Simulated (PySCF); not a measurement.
Gas-phase reaction: BI3 + 5 NH3 → 3 HI + 4 NH2 + H2BNH2

Computed with PySCF and rigid-rotor harmonic-oscillator thermochemistry at 1 bar. † marks an energy on the PBE0/def2-TZVP geometry and frequencies. CCSD(T) freezes the core. Open shells (unrestricted): NH2 (multiplicity 2); the rest are closed-shell singlets. B3LYP is the form with VWN-RPA correlation. I: scalar-relativistic def2 core potential, no spin-orbit coupling. H2BNH2: computed as isolated molecules; such fragments, hydroxides, amides, oligomers or adducts are transient or little studied in the gas. CCSD(T) isn't extrapolated to the basis-set limit; its ΔH°(298 K) is 835.6 kJ in def2-SVP and 903.8 kJ in def2-TZVPP. The harmonic model lacks anharmonicity and excited electronic states, which grow with temperature; levels with a mode under 35 cm⁻¹ are left out. Soft modes under 120 cm⁻¹ make the harmonic entropy rough for BI3.

ΔH° and ΔS° at 298 K: B3LYP/def2-TZVP† 844 kJ, 315 J/K; CCSD(T)/def2-SVP† 836 kJ, 315 J/K; HF/def2-TZVP† 531 kJ, 315 J/K.

Question: With the heat capacities included, give log10 K (1 bar) at 800, 1000, 1200, 1800, 2000 K from B3LYP/def2-TZVP†, CCSD(T)/def2-SVP†, HF/def2-TZVP†.

Answer: 
| T (K) | B3LYP/def2-TZVP† | CCSD(T)/def2-SVP† | HF/def2-TZVP† |
|---|---|---|---|
| 800 | -38.3 | -37.8 | -17.9 |
| 1000 | -27.2 | -26.8 | -10.8 |
| 1200 | -19.7 | -19.4 | -6.1 |
| 1800 | -7.4 | -7.1 | 1.7 |
| 2000 | -4.9 | -4.7 | 3.3 |
